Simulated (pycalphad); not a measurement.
An equivalent pycalphad script:

```python
from pycalphad import Database, equilibrium, calculate, variables as v
import numpy as np
db = Database('COST507.tdb')
comps = ['AL', 'SN', 'ZN', 'VA']
phases = ['BCT_A5', 'FCC_A1', 'HCP_ZN', 'LIQUID']
eq = equilibrium(db, comps, phases, {v.X('SN'): 0.0806, v.X('ZN'): 0.0053, v.T: np.arange(1100, 349, -20), v.P: 101325, v.N: 1}, output=['HM', 'SM'])
```

Computed with pycalphad from the COST 507 light-alloy database (1999), at 1 atm. The database dates from 1999; later assessments differ in places, in temperatures and in the compounds included. Phase fractions are per mole of atoms.

Results at three of the temperatures:

```
T = 1080.00 K, P = 101325 Pa, N = 1 mol of atoms
G = -53071 J/mol, H = 34749 J/mol, S = 81.31 J/(mol K)  (SER reference)
chemical potentials (J/mol): Al -49312, Sn -92106, Zn -107821
phase             fraction      x(Al)      x(Sn)      x(Zn)
LIQUID              1.0000     0.9141     0.0806     0.0053
```

```
T = 1040.00 K, P = 101325 Pa, N = 1 mol of atoms
G = -49842 J/mol, H = 33490 J/mol, S = 80.13 J/(mol K)  (SER reference)
chemical potentials (J/mol): Al -46260, Sn -87008, Zn -102427
phase             fraction      x(Al)      x(Sn)      x(Zn)
LIQUID              1.0000     0.9141     0.0806     0.0053
```

```
T = 440.00 K, P = 101325 Pa, N = 1 mol of atoms
G = -14089 J/mol, H = 3711 J/mol, S = 40.46 J/(mol K)  (SER reference)
chemical potentials (J/mol): Al -13207, Sn -23353, Zn -25397
phase             fraction      x(Al)      x(Sn)      x(Zn)
FCC_A1              0.9190     0.9943   7.23e-06     0.0057
BCT_A5              0.0810     0.0043     0.9948   0.000872
```

Changes of the phase set, refined by bisection:

```csv
T (K),phases above,phases below
892.6,liquid,fcc + liquid
499.0,fcc + liquid,bct (Sn) + fcc + liquid
498.3,bct (Sn) + fcc + liquid,bct (Sn) + fcc
```

FCC_A1 is fcc; BCT_A5 is bct (Sn).
